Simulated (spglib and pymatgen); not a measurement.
An unreduced description of a crystal follows.

```
CeMgPd
1.0
    6.51636     8.68156     8.69064
   -2.59921    -8.46863    -9.90108
   -3.48657     6.96973     3.86733
Ce Mg Pd
3 3 3
Direct
  0.84778   0.95720   0.66413
  0.59849   0.87505   0.41484
  0.59849   0.29148   0.41484
  0.04118   0.49730   0.35753
  0.75179   0.44478   0.06814
  0.75179   0.68165   0.06814
  0.51492   0.87458   0.83127
  0.51492   0.54124   0.83127
  0.01492   0.70791   0.83127
```

**Question.** What is the symmetry of this crystal? Give space group, standard cell and sites.

**Answer.** Hexagonal, point group -6m2, Pearson symbol hP9; the primitive cell holds 9 atoms. Sites, in one of the equivalent choices of origin:

Space group P-62m (No. 189); a = b = 7.6704 Å, c = 4.1054 Å, α = β = 90.00°, γ = 120.00°

| atom | site | symmetry | x | y | z |
|---|---|---|---|---|---|
| Ce | 3g | m2m | 0.4164 | 0.4164 | 0.5000 |
| Mg | 3f | m2m | 0.0000 | 0.2369 | 0.0000 |
| Pd | 1b | -62m | 0.0000 | 0.0000 | 0.5000 |
| Pd | 2c | -6.. | 0.3333 | 0.6667 | 0.0000 |

Coordinates from mp-19731 of the Materials Project (computed, not measured). By spglib and pymatgen, symprec 0.01 Å.
